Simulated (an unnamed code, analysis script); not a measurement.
# MnS (Rambergite): exchange from constrained states, part 2 of 2

Wanted: the stiffness of the order of MnS (Rambergite) against turning one moment and its images, from self-consistent constrained states.

unnamed code; LDA with U = 4 eV on Mn d (ortho-atomic projectors), PAW set soft_1 (files made for PBE).

So far. Step 2 (Collinear start 1: antiferro q=(0,1/2,1/2) +-+-): It ends antiferromagnetic, with 4.25 μB on the largest site. Step 3 (Collinear start 2: antiferro q=(0,1/2,0) +--+): It ends antiferromagnetic, with 4.24 μB on the largest site.

The database entry behind the starting cell differs from later determinations by our own check (about 0.3 % short against later determinations), so it need not match the best structure at ambient conditions.

## (5) The batch

Level of this step: unnamed-code DFT on spinors, a batch of states with constrained moment directions; LDA+U, PAW set soft_1; PAW set soft_1 (unnamed code).

A canted state is in general not stationary, so a lock holds the direction of each moment by a field that the run finds for itself, with a floor under its size so that it cannot collapse. One batch solves all states on one mesh, so that their energies can be subtracted.

The input counts atoms from 0. Atom 3 (Mn) is the turned one, and with it all its lattice images.

The runs on spinors take the mesh 6×3×3.

Input file input.yaml:

```yaml
crystal:
  lattice:
    - [3.976, 0.0, 0.0]
    - [-3.976, 6.8866340108, 0.0]
    - [0.0, 0.0, 6.432]
  atoms:
    - { symbol: Mn, position: [0.3333333333, 0.3333333334, 0.0], spin: 4.24, spin_axis: [0.0, 0.0, 1.0] }
    - { symbol: Mn, position: [0.3333333333, 0.8333333333, 0.0], spin: 4.24, spin_axis: [0.0, 0.0, -1.0] }
    - { symbol: Mn, position: [0.6666666667, 0.1666666666, 0.5], spin: 4.24, spin_axis: [0.0, 0.0, -1.0] }
    - { symbol: Mn, position: [0.6666666667, 0.6666666666, 0.5], spin: 4.24, spin_axis: [0.0, 0.0, 1.0] }
    - { symbol: S, position: [0.3333333333, 0.3333333334, 0.385] }
    - { symbol: S, position: [0.3333333333, 0.8333333333, 0.385] }
    - { symbol: S, position: [0.6666666667, 0.1666666666, 0.885] }
    - { symbol: S, position: [0.6666666667, 0.6666666666, 0.885] }
kpoints:
  mp_grid: { grid: [6, 3, 3] }
hamiltonian:
  xc: lda
  hubbard:
    projectors: ortho-atomic
    sites: [{ species: Mn, l: d, u_eff: 4.0 }]
  pseudopotentials: { kind: paw, paw: { folder: soft_1 }, xc_functional: pbe }
scf:
  occupations: { method: fermi_dirac, width: 0.05 }
  max_iter: 120
  convergence: { dr2_threshold: 1.0e-08 }
basis:
  ecutwfc: 420.0
magnetization:
  noncollinear: true
magnetic_configurations:
  lock: { kind: ray, floor_fraction: 0.25 }
  seed: rotate
  angular_fan:
    site: 3
    rotation_axis: [0, 1, 0]
    angles_deg: [0, 30, 60, 90, 135, 180]
checkpoint:
  read: start
```

Command:

```
dft run input.yaml --threads 4 --pin off --max-ram 11264MiB --backend cpu --events-out ev --progress --plain --runs-dir out
```

Numbers of over 12 decimals in the logs are rounded to 6 here.

The program printed:

```text
Warning: checkpoint.read: spin treatment differs: saved collinear, current noncollinear; the saved charge density seeds this run and the saved magnetisation is carried along the axis that this deck's starting moments share; the saved density holds an absolute magnetisation of 1.9e1 μB; saved orbitals are not carried; the saved PAW projector densities are carried along that axis; the saved DFT+U occupations are carried along that axis
band count auto-derived: 106, from the close of a first SCF at 102 (N_el = 84.0; filled up to band 84; 102 by the electrons, moments and atoms)
[...]
davidson cushion auto → off  (block headroom 22 ≥ Hubbard manifold empty extent 20; pin scf.eigensolver.cushion to override)
Crystal: 8 atoms, lattice volume = 176.116 Å³
Basis set: ecut = 420 eV, 3479 PW (Γ)
Bands: 102, of which v1, the nominal top of the filled ones, is band 84 counted from 1 (83 counted from 0)
Symmetry: 4 space group operations
k-points: 54 (irreducible under 1 space group operation)
[...]
Starting moments: Σ|m| = 16.96 μB on 4 of 8 sites; this step starts from the density that it was given
[...]
iter 1 solved again at ethr=2.67e-5 eV; its pass at ethr=1.00e-1 eV (dr2=2.24e-2 eV) is discarded
SCF iter   1: F=-18841.291517 eV  HF=-18841.291517 eV  |F-HF|=2.10e-7  |Δ(HF+E_count)|=         —  Δρ=2.42e-5  dr2=6.08e-7  dr2_m=1.14e-7  ethr=2.67e-5  |M|=4.65e-17 ∫|m|=1.91e1 μB  |m|>n=0.0e0 m-floor=0.0e0 τ_xc=3.2e-29  β_m=0.30  ⟨swp⟩=8.3  Hψ=46716  notcnv=0  reapply=2
eigensolver tolerance schedule: the retry pair's looser diagonalisation over-reported the residual by 36880.40 of it (diagonalisation noise at an unbounded share of the residual, at the tolerance the schedule requests for it); recorded, not acted on — ethr = c·dr2/N_el stays at c = 1.0e-1
[...]
spin=Noncollinear: Resta preconditioning applied to the charge; magnetization (m_x, m_y, m_z) channels mix plain (no charge-response kernel on spin).
SCF iter   2: F=-18841.291547 eV  HF=-18841.291547 eV  |F-HF|=2.44e-8  |Δ(HF+E_count)|=   2.99e-5  Δρ=1.37e-5  dr2=1.78e-7  dr2_m=7.60e-8  ethr=7.24e-10  |M|=4.05e-16 ∫|m|=1.91e1 μB  |m|>n=0.0e0 m-floor=0.0e0 τ_xc=1.2e-26  β_m=0.42  ⟨swp⟩=6.0  Hψ=25423  notcnv=0
[...]
SCF iter   4: F=-18841.291547 eV  HF=-18841.291547 eV  |F-HF|=2.66e-10  |Δ(HF+E_count)|=   6.71e-9  Δρ=2.49e-6  dr2=5.74e-9  dr2_m=3.72e-10  ethr=6.69e-12  |M|=4.96e-17 ∫|m|=1.91e1 μB  |m|>n=0.0e0 m-floor=0.0e0 τ_xc=1.4e-25  ⟨swp⟩=3.1  Hψ=24899  notcnv=0
SCF 1, on 102 bands, converged in 4 iterations: F = -18841.291547 eV; the run's SCF on all bands comes behind
[...]
Bands: 106, of which v1, the nominal top of the filled ones, is band 84 counted from 1 (83 counted from 0)
[...]
SCF iter   4: F=-18841.291547 eV  HF=-18841.291547 eV  |F-HF|=6.69e-10  |Δ(HF+E_count)|=   2.24e-8  Δρ=8.16e-7  dr2=1.26e-9  dr2_m=4.80e-11  ethr=3.92e-12 (applied; sched 1.49e-12)  |M|=2.01e-17 ∫|m|=1.91e1 μB  |m|>n=0.0e0 m-floor=0.0e0 τ_xc=3.5e-25  ⟨swp⟩=3.6  Hψ=24755  notcnv=0
SCF 2 converged in 4 iterations: F = -18841.291547 eV  dr2 = 1.26e-9
[...]
── magnetic configuration reference member: converged ──
── magnetic configuration member 1/6: fan3.0 ──
[...]
SCF 1 converged in 5 iterations: F = -18841.291547 eV  dr2 = 2.76e-10
[...]
── member 1 fan3.0: converged ──
── magnetic configuration member 2/6: fan3.30 ──
Symmetry: 1 space group operations
k-points: 54
[...]
SCF 1 converged in 7 iterations: F = -18841.282113 eV  dr2 = 2.62e-9
── member 2 fan3.30: converged ──
── magnetic configuration member 3/6: fan3.60 ──
[...]
── member 6 fan3.180: converged ──
SCF converged after 8 iterations (4 of them on 102 bands)
Stability not checked: this state was not tested for a lower state beside it, because a magnetisation constraint still acts at the end of the SCF (magnetization_constraint; see scf.lower_state_search)
Magnetization: |M| = 0.0000 μB,  M = (+0.0000, +0.0000, -0.0000) μB
Absolute magnetization: 19.0793 μB (∫|m|, with the PAW one-centre terms)
  site 0: m = (+0.0000, -0.0000, +4.2379) μB, |m| = 4.2379 μB  (R = 0.99 Å)
  site 1: m = (+0.0000, +0.0000, -4.2379) μB, |m| = 4.2379 μB  (R = 0.99 Å)
  site 2: m = (-0.0000, -0.0000, -4.2379) μB, |m| = 4.2379 μB  (R = 0.99 Å)
  site 3: m = (-0.0000, +0.0000, +4.2379) μB, |m| = 4.2379 μB  (R = 0.99 Å)
  site 4: m = (+0.0000, -0.0000, -0.0013) μB, |m| = 0.0013 μB  (R = 0.99 Å)
  site 5: m = (+0.0000, +0.0000, +0.0013) μB, |m| = 0.0013 μB  (R = 0.99 Å)
  site 6: m = (-0.0000, -0.0000, +0.0013) μB, |m| = 0.0013 μB  (R = 0.99 Å)
  site 7: m = (-0.0000, +0.0000, -0.0013) μB, |m| = 0.0013 μB  (R = 0.99 Å)
--- Magnetisation constraints (ε_frz = 1.0e-4 eV) ---
  site  kind           target                      achieved (μB)             |Δ|max (μB)  g (eV/μB)                    λ_eff  esc  ok   flags
  0     per_site_axis  ê (+0.000, +0.000, +1.000)  (+0.000, -0.000, +4.238)  8.04e-10     (+2.0e-10, -1.6e-9, +0.0e0)  1.000  0    yes
  1     per_site_axis  ê (+0.000, +0.000, -1.000)  (+0.000, +0.000, -4.238)  8.04e-10     (+2.0e-10, +1.6e-9, +0.0e0)  1.000  0    yes
  2     per_site_axis  ê (+0.000, +0.000, -1.000)  (-0.000, -0.000, -4.238)  8.04e-10     (-2.0e-10, -1.6e-9, +0.0e0)  1.000  0    yes
  3     per_site_axis  ê (+0.000, +0.000, +1.000)  (-0.000, +0.000, +4.238)  8.04e-10     (-2.0e-10, +1.6e-9, +0.0e0)  1.000  0    yes
Free energy (F): -18841.291547 eV
[...]
Internal energy: -18841.291547 eV  (E = F + TS)
E sigma→0 (E₀):  -18841.291547 eV
Fermi energy:    7.124035 eV
[...]
--- Hubbard shell moments (per corrected site; Tr N, ν in electrons; μ in μ_B) ---
  shell 0: Tr N=5.3047  μ_S=(+0.0000, -0.0000, +4.6163)  μ_L=(-0.0000, -0.0000, -0.0000)  μ=(-0.0000, -0.0000, +4.6163)  ν=0.0000 along (+0.000, -0.000, +1.000)
  shell 1: Tr N=5.3047  μ_S=(+0.0000, +0.0000, -4.6163)  μ_L=(-0.0000, +0.0000, +0.0000)  μ=(-0.0000, +0.0000, -4.6163)  ν=0.0000 along (+0.000, +0.000, -1.000)
  shell 2: Tr N=5.3047  μ_S=(-0.0000, -0.0000, -4.6163)  μ_L=(+0.0000, -0.0000, +0.0000)  μ=(+0.0000, -0.0000, -4.6163)  ν=0.0000 along (-0.000, -0.000, -1.000)
  shell 3: Tr N=5.3047  μ_S=(-0.0000, +0.0000, +4.6163)  μ_L=(+0.0000, +0.0000, -0.0000)  μ=(+0.0000, +0.0000, +4.6163)  ν=0.0000 along (-0.000, +0.000, +1.000)
--- Band table (eV; the first three rows and the last of 54) ---
  k-point 0: bands = [... 80 lower, 5.6207, 5.6207, 5.7016, 5.7016, 8.4081, 8.4081, 8.7824, 8.7824, ... 18 higher]
  k-point 1: bands = [... 80 lower, 5.6068, 5.6068, 5.6570, 5.6570, 8.9671, 8.9671, 9.1425, 9.1425, ... 18 higher]
  k-point 2: bands = [... 80 lower, 5.6068, 5.6068, 5.6570, 5.6570, 8.9671, 8.9671, 9.1425, 9.1425, ... 18 higher]
  k-point 53: bands = [... 80 lower, 5.1758, 5.1758, 5.4909, 5.4909, 9.0456, 9.0456, 9.0919, 9.0919, ... 18 higher]
Occupation matrices written to <dir>
--- Magnetic configurations: 6 members + reference (common group order 1, 54 k-points under it; ray lock λ = 1 eV/μ_B², moment radius default, seed rotate, symmetry detected) ---
  F: the free energy, without the constraint's penalty, at the texture the member reached; Δ(F+E_count)@target: (F + electron-count term + first-order target correction) against the reference's — the energy at the target texture, the difference a fit consumes
  member                      status             F (eV) Δ(F+E_count)@target (meV)  max|Δm| μB  max|g| eV/μB  outer  esc   |G|
  reference                converged     -18841.2915467                    +0.000    8.04e-10       1.61e-9      0    0     4
  fan3.0                   converged     -18841.2915467                    -0.000     1.33e-9       2.67e-9      0    0     4
  fan3.30                  converged     -18841.2821131                    +9.497     3.63e-3       7.25e-3      0    0     1
  fan3.60                  converged     -18841.2558673                   +35.881     6.43e-3       1.29e-2      0    0     1
[...]
fan3.135                 converged     -18841.1636616                  +128.045     4.87e-3       9.73e-3      0    0     1
  fan3.180                 converged     -18841.1397396                  +151.807    2.68e-10      5.35e-10      0    0     1
  no lower state was looked for behind 7 of the runs: none is made under a magnetisation constraint held to the close
```

The job ended after 11 min (4 threads of Arm Neoverse V2, shared host; peak memory 2.2 GiB).

The batch gives an energy and a set of moments for each member that converges.

## (6) Energies against angle

All numbers here come from the batch. Energies are free energies plus the run's first-order correction to the targets, less the reference.

| angle (°) | energy (meV a cell) | turned moment (μB) |
| --- | --- | --- |
| 0 | 0.00 | 4.238 |
| 30 | 9.50 | 4.241 |
| 60 | 35.88 | 4.251 |
| 90 | 73.03 | 4.266 |
| 135 | 128.04 | 4.287 |
| 180 | 151.81 | 4.297 |

A fit E(θ) = A (1 − cos θ) + B sin²θ to the 5 turned states whose moment kept its size within 15 % gives A = 75.9 meV and B = -2.83 meV, with an r.m.s. miss of 0.053 meV. A > 0 favours the reference's alignment.

## (7) Summary of results

```
energy at 180°     : 152 meV a cell
turned moment      : 4.24 μB at 0°, 4.30 μB at 180°
bilinear term A    : 75.9 meV
biquadratic term B : -2.83 meV
```

**Reading.** Every turn costs energy, 152 meV a cell at 180°, so the antiferromagnetic reference is stable against this one rotation; no orders other than those typed and the 180° state were run. The turned moment keeps its size within 1.4 %. The biquadratic term is 3.7 % of the bilinear one, so a Heisenberg term alone does well. Spin–orbit coupling is switched off, and couplings of the turned atom to its own lattice images don't enter, since these turn with it.

[Logs and program files are shortened in this print: banners, set-up blocks, solver, clock and traceback lines can be left out without a mark of their own.]

[Logs are printed without paths, hosts, clocks, repeated set-up lines and the standing remarks that a program may print on its own settings, such as how far it seeks lower states.]

[Hosts, paths, dates, database ids (printed as entryN), source tags and the programs' standing remarks are cut or masked in the printed files.]
